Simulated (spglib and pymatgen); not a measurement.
**Sm$_{2}$Ga$_{2}$(Fe$_{5}$C)$_{3}$ structure problem**

A powder of Sm₂Ga₂(Fe₅C)₃ is trigonal.

Simulated powder pattern, Co Kα, λ = 1.79026 Å (kinematic, ideal powder, no thermal factors, no anomalous dispersion; the 18 strongest lines at most, above 1 %, up to 2θ = 90°):

```json
[
 {"2θ (°)": "34.35", "I/Imax (%)": "34"},
 {"2θ (°)": "35.80", "I/Imax (%)": "21"},
 {"2θ (°)": "37.39", "I/Imax (%)": "11"},
 {"2θ (°)": "40.16", "I/Imax (%)": "6.6"},
 {"2θ (°)": "41.52", "I/Imax (%)": "50"},
 {"2θ (°)": "43.34", "I/Imax (%)": "43"},
 {"2θ (°)": "48.32", "I/Imax (%)": "89"},
 {"2θ (°)": "48.84", "I/Imax (%)": "100"},
 {"2θ (°)": "49.95", "I/Imax (%)": "32"},
 {"2θ (°)": "50.38", "I/Imax (%)": "35"},
 {"2θ (°)": "50.45", "I/Imax (%)": "14"},
 {"2θ (°)": "54.95", "I/Imax (%)": "24"},
 {"2θ (°)": "71.15", "I/Imax (%)": "18"},
 {"2θ (°)": "71.86", "I/Imax (%)": "14"},
 {"2θ (°)": "72.04", "I/Imax (%)": "18"},
 {"2θ (°)": "72.39", "I/Imax (%)": "18"},
 {"2θ (°)": "81.05", "I/Imax (%)": "14"},
 {"2θ (°)": "86.73", "I/Imax (%)": "11"}
]
```

Problem. Assign Miller indices and find the cell.

Solution. Centring R, a = b = 8.7476 Å, c = 12.6186 Å, α = β = 90.00°, γ = 120.00°. Lines: 34.35° (1 1 -2 3), 35.80° (1 0 -1 4), 37.39° (2 1 -3 1), 40.16° (1 2 -3 2), 41.52° (3 0 -3 0), 43.34° (0 2 -2 4), 48.32° (2 2 -4 0), 48.84° (3 0 -3 3)+(0 3 -3 3), 49.95° (2 1 -3 4), 50.38° (0006), 50.45° (2 0 -2 5), 54.95° (2 2 -4 3), 71.15° (1 4 -5 3)+(4 1 -5 3), 71.86° (2 1 -3 7), 72.04° (3 2 -5 4), 72.39° (2 2 -4 6), 81.05° (3 3 -6 3), 86.73° (2 4 -6 4). The structure behind the pattern has space group R-3m, hexagonal axes (No. 166); the lines alone need not fix it.

The structure is the DFT-relaxed one (GGA, GGA+U or r2SCAN) of Materials Project entry mp-1191783. Worked out with spglib and pymatgen to 0.01 Å.
